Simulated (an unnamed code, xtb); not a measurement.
One start relaxed at several levels (xtb for GFN2-xTB, else the unnamed code in def2-TZVP; the unnamed code runs unrestricted): [B(Me)3]+ (intended: bonds 3 B–C, 9 C–H), torsions set: C2-B1-C6-H7 = 180 deg, C2-B1-C10-H11 = 120 deg.

```xyz
13

B      0.0090    -0.0049    -0.0030
C     -0.0555     0.8396    -1.3345
H      0.9329     1.0840    -1.7195
H     -0.5368     1.7953    -1.1229
H     -0.6238     0.3693    -2.1337
C      1.0821     0.3410     1.1008
H      0.9697    -0.3476     1.9390
H      0.9361     1.3368     1.5159
H      2.1123     0.2653     0.7609
C     -0.9970    -1.2010     0.2160
H     -0.5205    -2.1688     0.3526
H     -1.6619    -1.2852    -0.6439
H     -1.6465    -1.0238     1.0722
```
Charge +1, spin multiplicity 2.

Bonds are judged by distance (1.2 times the sum of covalent radii, 1.32 for bridging hydrogen, 1.5 where pieces are held stiffly; atoms across a flat four-ring of two O, N, S or halogen bridges, and doubly bridged s-block atoms, are not joined).

The multiplicity alone is fixed; the levels may sit in different spatial states.

```json
[
 {"level": "GFN2-xTB", "first stationary point": "minimum", "lowering from it (kcal/mol)": "0.0", "final structure": "same bonds", "point group": "C1", "B–C bonds (Å)": "1.527 to 1.592", "C–H bonds (Å)": "1.085 to 1.094", "lowest mode (cm⁻¹)": "36", "rough cost (core-s, shared machine)": "-"},
 {"level": "PBE", "first stationary point": "minimum", "lowering from it (kcal/mol)": "0.0", "final structure": "same bonds", "point group": "Cs", "B–C bonds (Å)": "1.517 to 1.626", "C–H bonds (Å)": "1.092 to 1.109", "lowest mode (cm⁻¹)": "76", "rough cost (core-s, shared machine)": "400"},
 {"level": "B3LYP (VWN5)", "first stationary point": "minimum", "lowering from it (kcal/mol)": "0.0", "final structure": "same bonds", "point group": "Cs", "B–C bonds (Å)": "…", "C–H bonds (Å)": "…", "lowest mode (cm⁻¹)": "75", "rough cost (core-s, shared machine)": "600"}
]
```

Estimate the withheld B3LYP (VWN5) entries.


- B3LYP (VWN5), B–C bonds (Å): 1.514 to 1.634
- B3LYP (VWN5), C–H bonds (Å): 1.083 to 1.101

GFN2-xTB: This xTB method has no spin polarisation; the multiplicity only sets the occupations.
PBE, B3LYP (VWN5): At the end point <S²> = 0.75.
